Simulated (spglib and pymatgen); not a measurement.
Simulated powder pattern, Cu Kα1, λ = 1.54056 Å (kinematic, ideal powder, no thermal factors, no anomalous dispersion; the 14 strongest lines at most, above 1 %, up to 2θ = 90°):

```csv
2θ (°),I/Imax (%)
14.71,1.7
29.67,100
34.39,34
37.59,3.1
45.17,1.1
49.43,47
58.71,43
61.60,9.9
72.49,6.9
80.23,17
82.76,14
```

To which candidate does the pattern belong?
A. TbCoO3, Pnma (No. 62), a = 5.4098 Å, b = 7.3839 Å, c = 5.1481 Å, α = β = γ = 90.00°
B. Tb2Sn2O7, Fd-3m, origin choice 1 (No. 227), a = b = c = 10.4223 Å, α = β = γ = 90.00°
C. Tb3GaO6, Cmc2₁ (No. 36), a = 8.8789 Å, b = 11.1301 Å, c = 5.4308 Å, α = β = γ = 90.00°
D. TbAgSn2, P4/mmm (No. 123), a = b = 4.6283 Å, c = 4.3882 Å, α = β = γ = 90.00°

B, Tb2Sn2O7, Fd-3m, origin choice 1 (No. 227), a = b = c = 10.4223 Å, α = β = γ = 90.00°

Other candidates: Tb3GaO6, DFT-relaxed, Materials Project mp-31112; TbAgSn2, DFT-relaxed, Materials Project mp-1217615; TbCoO3, DFT-relaxed, Materials Project mp-19802.

Structure: Materials Project mp-4991, relaxed with DFT. Worked out with spglib and pymatgen to 0.01 Å.
